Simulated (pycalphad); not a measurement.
CALPHAD calculation (pycalphad, COST 507 light-alloy database (1999)), 1 atm. The data set is of 1999 and partly superseded. Amounts are mole fractions of atoms. Diffusion is slow at the low end, where real alloys seldom reach equilibrium.

Q: Give the equilibrium state of Cu-78.1Cr (at.%) at 550 K.

A: 
```
T = 550.00 K, P = 101325 Pa, N = 1 mol of atoms
G = -16212 J/mol, H = 6383 J/mol, S = 41.08 J/(mol K)  (SER reference)
chemical potentials (J/mol): Cu -20371, Cr -15046
phase             fraction      x(Cu)      x(Cr)
BCC_A2              0.7810      1e-14     1.0000
FCC_A1              0.2190     1.0000    3.3e-08
```

Q: Give the equilibrium state of Cu-78.1Cr (at.%) at 1750 K.

A: 
```
T = 1750.00 K, P = 101325 Pa, N = 1 mol of atoms
G = -91375 J/mol, H = 52599 J/mol, S = 82.27 J/(mol K)  (SER reference)
chemical potentials (J/mol): Cu -107214, Cr -86934
phase             fraction      x(Cu)      x(Cr)
BCC_A2              0.7306   6.59e-07     1.0000
LIQUID              0.2694     0.8128     0.1872
```

FCC_A1 is fcc; BCC_A2 is bcc.
